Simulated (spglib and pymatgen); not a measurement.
**TiP in P6₃/mmc**

Space group P6₃/mmc (No. 194); a = b = 3.499 Å, c = 11.682 Å, α = β = 90.00°, γ = 120.00°

```json
[
 {"atom": "Ti", "site": "4f", "symmetry": "3m.", "x": "0.3333", "y": "0.6667", "z": "0.1165"},
 {"atom": "P", "site": "2d", "symmetry": "-6m2", "x": "0.6667", "y": "0.3333", "z": "0.2500"},
 {"atom": "P", "site": "2a", "symmetry": "-3m.", "x": "0.0000", "y": "0.0000", "z": "0.0000"}
]
```

**Question.** What layers does a cut along (110) meet, and what is the surface unit cell?

**Answer.** Surface mesh 6.061 Å × 11.682 Å, angle 90.0°, area 70.80 Å². The stacking repeats (up to a lateral shift) every 1.750 Å. Layers (atoms within 0.1 Å grouped), per mesh:

| layer | height (Å) | atoms | gap to next (Å) |
|---|---|---|---|
| 1 | 0.00 | P4 Ti4 | 1.75 |

Structure: Materials Project mp-739, relaxed with DFT. Analysis: spglib and pymatgen, 0.01 Å.
